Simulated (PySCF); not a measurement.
Gas-phase reaction: (CH3)3SiH ⇌ Si + CH4 + C2H6

Computed with PySCF and rigid-rotor harmonic-oscillator thermochemistry at 1 bar. † marks an energy on the PBE0/def2-TZVP geometry and frequencies; other levels use their own. MP2 and CCSD(T) freeze the core. 6-31G* has spherical d functions here. Open shells (unrestricted): Si (multiplicity 3, electronic degeneracy 9); the rest are closed-shell singlets. Spin-orbit splitting is ignored; it lowers the true energy and changes the entropy of Si. B3LYP is the form with VWN-RPA correlation. MP2 isn't extrapolated to the basis-set limit; its ΔH°(298 K) is 402.4 kJ in def2-SVP and 447.7 kJ in def2-TZVPP. CCSD(T) isn't extrapolated to the basis-set limit. The harmonic model lacks anharmonicity and excited electronic states, which grow with temperature; levels with a mode under 35 cm⁻¹ are left out. Internal rotation in (CH3)3SiH, C2H6 is treated as a harmonic vibration of one conformer, which makes the entropy rough.

```
level               ΔE electronic, kJ  ΔH°(298 K), kJ  ΔS°(298 K), J/K  ΔG°(2000 K), kJ
------------------  -----------------  --------------  ---------------  ---------------
B3LYP/6-31G*                      379             387              250              -64
B3LYP/def2-TZVP†                  405             413              251              -39
CCSD(T)/def2-SVP†                 372             380              251              -73
M06-2X/def2-TZVP†                 443             451              251               -1
MP2/def2-TZVPP†                   440             448              251               -4
PBE/def2-TZVP†                    427             435              251              -17
r2SCAN/def2-TZVP†                 448             455              251                3
LDA/def2-TZVP†                    509             517              251               65
ωB97X-V/def2-TZVP†                457             465              251               13
```
ΔH° is lowest at CCSD(T)/def2-SVP† and highest at LDA/def2-TZVP†. No reference value is set beside these.
